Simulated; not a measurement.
This concerns the energy of one form of GaN over another. The value is E(A) − E(B), in meV per atom.

A: GaN (P6₃/mmc), 4 atoms in the cell, k-point mesh 12×12×8 on the run's own vectors.
```xyz
4
Lattice="3.3249 0.0000 0.0000 -1.6624 2.8794 0.0000 0.0000 0.0000 4.8845" Properties=species:S:1:pos:R:3 pbc="T T T"
Ga     0.0000     1.9196     1.2211
N      1.6624     0.9598     1.2211
Ga     1.6624     0.9598     3.6634
N      0.0000     1.9196     3.6634
```

B: GaN (wurtzite, P6₃mc), 4 atoms in the cell, k-point mesh 12×12×8 on the run's own vectors.
```cif
data_Ga2N2
_chemical_formula_sum 'Ga2 N2'
_space_group_name_H-M_alt 'P63mc'
_space_group_IT_number 186
_space_group_name_Hall 'P 6c -2c'
_cell_length_a 3.21865
_cell_length_b 3.21865
_cell_length_c 5.24349
_cell_angle_alpha 90.000
_cell_angle_beta 90.000
_cell_angle_gamma 120.000
loop_
_atom_site_label
_atom_site_type_symbol
_atom_site_symmetry_multiplicity
_atom_site_Wyckoff_symbol
_atom_site_fract_x
_atom_site_fract_y
_atom_site_fract_z
_atom_site_occupancy
Ga1 Ga 2 b 0.66667 0.33333 0.49987 1
N1 N 2 b 0.66667 0.33333 0.12313 1
```

Computed with an electronic-structure code (plane waves, PAW), its PAW set soft_1, cutoff 420 eV, 500 eV for r2SCAN. The structures are at rest with PBE; other levels are single points on them. HSE06 runs on coarser k-point meshes, mended by the PBE difference between the two meshes. Neutral cells; Fermi-Dirac smearing of at most 0.05 eV in the solids, energies taken to zero width. The lattices are those relaxed with PBE, so at other levels the solids can be strained, which adds to the spread. A dispersion term (D3(BJ), or D4 for r2SCAN) was computed beside these levels and is taken off wherever the name lacks it. Nuclei at rest; no vibrational terms. No phonons were computed, so the higher form may be unstable once its symmetry is let go.

**Question.** Estimate the value that HSE06 returns for this input.

**Answer.** 246 meV/atom for A less B, so GaN (wurtzite, P6₃mc) (B) lies lower.

**Question.** What do the other levels give, and how wide is the spread?

**Answer.** 
```
Functional  value (meV/atom)  less HSE06
----------  ----------------  ----------
r2SCAN                   250           4
```

The levels span 4 meV/atom, from HSE06 (246) to r2SCAN (250).

The program is a code for electronic structure.
